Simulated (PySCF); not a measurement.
Gas-phase reaction: 2 SiF2(OH)2 + 4 SiHF ⇌ Si2O2 + 2 SiF4 + 2 H3SiOH

Computed with PySCF and rigid-rotor harmonic-oscillator thermochemistry at 1 bar. † marks an energy on the PBE0/def2-TZVP geometry and frequencies; other levels use their own. MP2 freezes the core. 6-31G* has spherical d functions here. All species are closed-shell singlets. B3LYP is the form with VWN-RPA correlation. SiF2(OH)2, SiHF, Si2O2, H3SiOH: computed as isolated molecules; such fragments, hydroxides, amides, oligomers or adducts are transient or little studied in the gas. MP2 isn't extrapolated to the basis-set limit.

PBE/def2-SVP gives ΔH°(298 K) = -576 kJ.

Question: What do MP2/def2-SVP†, LDA/def2-TZVP†, B3LYP/6-31G* give?

Answer: MP2/def2-SVP†: -621 kJ; LDA/def2-TZVP†: -647 kJ; B3LYP/6-31G*: -611 kJ. For scale, ΔH°(298 K) is -576 kJ at this level, -610 kJ at ωB97M-V/def2-TZVP†, and runs from -670 to -505 kJ over the 20 levels computed († marks an energy on the PBE0/def2-TZVP geometry).
